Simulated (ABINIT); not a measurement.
ABINIT run on Mo (Im-3m, 1 atom in the cell): self-consistent single point

Method of the run: PBE, norm-conserving pseudopotentials (PseudoDojo nc-sr-05 PBE standard) (plane waves; ABINIT 10.0.3).

This input was run:

```
# Mo, PseudoDojo nc-sr-05 PBE standard
pp_dirpath "./"
pseudos "Mo.upf"
acell 2.6982511019 2.6982511019 2.6982511019 Angstrom
rprim
        -0.5773502692    0.5773502692    0.5773502692
         0.5773502692   -0.5773502692    0.5773502692
         0.5773502692    0.5773502692   -0.5773502692
natom 1
ntypat 1
znucl 42
typat 1
xcart    0.0000000000    0.0000000000    0.0000000000
ecut 40 Ha
occopt 7
tsmear 0.05 eV
nband 12
kptopt 1
ngkpt 10 10 10
nshiftk 1
shiftk 0 0 0
nstep 60
tolvrs 1.0e-12
prtwf 0
prtden 0
prtvol 1
enunit 1
```

Output (repeated stretches shortened):

```
 Symmetries : space group Im -3 m (#229); Bravais cI (body-center cubic)

 -outvars: echo values of preprocessed input variables --------
            acell      5.0989556203E+00  5.0989556203E+00  5.0989556203E+00 Bohr
             ecut      4.00000000E+01 Hartree
           enunit           1
              ixc     -101130
         kptrlatt       10    0    0      0   10    0      0    0   10
          kptrlen      5.09895562E+01
            natom           1
            nband          12
            ngfft          30      30      30
             nkpt          47
            nstep          60
             nsym          48
           ntypat           1
           occopt           7
            rprim     -5.7735026920E-01  5.7735026920E-01  5.7735026920E-01
                       5.7735026920E-01 -5.7735026920E-01  5.7735026920E-01
                       5.7735026920E-01  5.7735026920E-01 -5.7735026920E-01
          spgroup         229
           tolvrs      1.00000000E-12
           tsmear      1.83746627E-03 Hartree
            typat      1
            znucl       42.00000

== DATASET  1 ==================================================================

 Real(R)+Recip(G) space primitive vectors, cartesian coordinates (Bohr,Bohr^-1):
 R(1)= -2.9438834  2.9438834  2.9438834  G(1)=  0.0000000  0.1698437  0.1698437
 R(2)=  2.9438834 -2.9438834  2.9438834  G(2)=  0.1698437  0.0000000  0.1698437
 R(3)=  2.9438834  2.9438834 -2.9438834  G(3)=  0.1698437  0.1698437  0.0000000
 Unit cell volume ucvol=  1.0205207E+02 bohr^3
 Angles (23,13,12)=  1.09471221E+02  1.09471221E+02  1.09471221E+02 degrees

 getcut: wavevector=  0.0000  0.0000  0.0000  ngfft=  30  30  30
         ecut(hartree)=     40.000   => boxcut(ratio)=   2.06655

12 -101130 2 -1 1640                          pspcod,pspxc,lmax,lloc,mmax
     nproj     2     2     2

   2.23397122E+02                                ecore*ucvol(ha*bohr**3)

_setup2: Arith. and geom. avg. npw (full set) are    1232.803    1232.792

--- !BeginCycle
solver: {iscf: 7, nstep: 60, nline: 4, wfoptalg: 0, }
tolerances: {tolvrs: 1.00E-12, }
...

     iter   Etot(hartree)      deltaE(h)  residm     vres2
 ETOT  1  -70.235343002073    -7.024E+01 3.725E-01 9.866E+01
 ETOT  2  -70.271637097577    -3.629E-02 1.488E-02 2.503E+01
 ETOT  3  -70.277185606619    -5.549E-03 1.389E-03 1.904E-02
 ETOT  4  -70.277191399480    -5.793E-06 1.502E-03 3.166E-05
 ETOT  5  -70.277191403290    -3.810E-09 2.381E-04 7.088E-08
 ETOT  6  -70.277191403299    -9.138E-12 1.250E-04 6.582E-10
 ETOT  7  -70.277191403300    -5.826E-13 1.161E-04 3.891E-13

 At SCF step    7       vres2   =  3.89E-13 < tolvrs=  1.00E-12 =>converged.

 Cartesian components of stress tensor (hartree/bohr^3)
  sigma(1 1)= -4.01531302E-04  sigma(3 2)=  0.00000000E+00
  sigma(2 2)= -4.01531302E-04  sigma(3 1)=  0.00000000E+00
  sigma(3 3)= -4.01531302E-04  sigma(2 1)=  0.00000000E+00

 ----iterations are completed or convergence reached----

 reduced coordinates (array xred) for    1 atoms
       0.000000000000      0.000000000000      0.000000000000
 cartesian forces (eV/Angstrom) at end:
    1     -0.00000000000000    -0.00000000000000    -0.00000000000000
 frms,max,avg= 0.0000000E+00 0.0000000E+00   0.000E+00  0.000E+00  0.000E+00 e/A
 length scales=  5.098955620348  5.098955620348  5.098955620348 bohr
              =  2.698251101900  2.698251101900  2.698251101900 angstroms
 Fermi (or HOMO) energy (eV) =  18.08279   Average Vxc (eV)= -13.75543
 Eigenvalues (   eV  ) for nkpt=  47  k points:
 kpt#   1, nband= 12, wtk=  0.00100, kpt=  0.0000  0.0000  0.0000 (reduced coord)
 -43.32138  -16.50572  -16.50572  -16.50572   10.61531   16.53874   16.53874   16.53874
  19.68315   19.68315   32.93733   32.93733
 prteigrs : prtvol=0 or 1, do not print more k-points.

--- !EnergyTerms
comment             : Components of total free energy in Hartree
kinetic             :  2.23287861225172E+01
hartree             :  8.63677897475034E+00
xc                  : -1.03390759351050E+01
Ewald energy        : -6.05738797342000E+01
psp_core            :  2.18905043811935E+00
local_psp           : -4.11283352185792E+01
non_local_psp       :  8.60952473030901E+00
internal            : -7.02771506221883E+01
'-kT*entropy'       : -4.07811116239983E-05
total_energy        : -7.02771914033000E+01
total_energy_eV     : -1.91233963187789E+03
band_energy         : -3.65130765677043E+00
...

-Cartesian components of stress tensor (GPa)         [Pressure=  1.1813E+01 GPa]
- sigma(1 1)= -1.18134568E+01  sigma(3 2)=  0.00000000E+00
- sigma(2 2)= -1.18134568E+01  sigma(3 1)=  0.00000000E+00
- sigma(3 3)= -1.18134568E+01  sigma(2 1)=  0.00000000E+00

 Calculation completed.
```

The run converged in 7 iterations.

The starting cell comes from a database of computed structures (which also holds hypothetical and non-ambient phases and stackings), without a prior relaxation at this level. Its lattice was rescaled by a random factor within 2.5 % of one. Spin polarisation is off. With a pressure of about 12 GPa the cell is away from its equilibrium volume at this level.
